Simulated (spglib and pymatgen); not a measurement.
Co3Si structure problem

This cell was written in a non-standard basis with a shifted origin.

```
Co3Si
1.0
    0.84125     1.56512     3.55327
   -3.66584    -5.02592    -1.36015
    1.17535    -5.88557    -2.12767
Co Si
6 2
Direct
  0.64919   0.45524   0.10727
  0.98171   0.12029   0.27474
  0.15162   0.45524   0.60970
  0.48414   0.62271   0.27474
  0.64919   0.95281   0.60970
  0.48414   0.12029   0.77717
  0.15000   0.95443   0.10889
  0.98333   0.62109   0.77555
```

Problem. Reduce this cell to its standard setting and name the space group.

Solution. Hexagonal, point group 6/mmm, Pearson symbol hP8; the primitive cell holds 8 atoms. Sites, in one of the equivalent choices of origin:

Space group P6₃/mmc (No. 194); a = 4.9765 Å, b = 4.9765 Å, c = 3.9728 Å, α = 90.00°, β = 90.00°, γ = 120.00°

```json
[
 {"atom": "Co", "site": "6h", "symmetry": "mm2", "x": "0.3350", "y": "0.1675", "z": "0.2500"},
 {"atom": "Si", "site": "2c", "symmetry": "-6m2", "x": "0.3333", "y": "0.6667", "z": "0.2500"}
]
```

The structure is the DFT-relaxed one (GGA, GGA+U or r2SCAN) of Materials Project entry mp-1079393. Worked out with spglib and pymatgen to 0.01 Å.
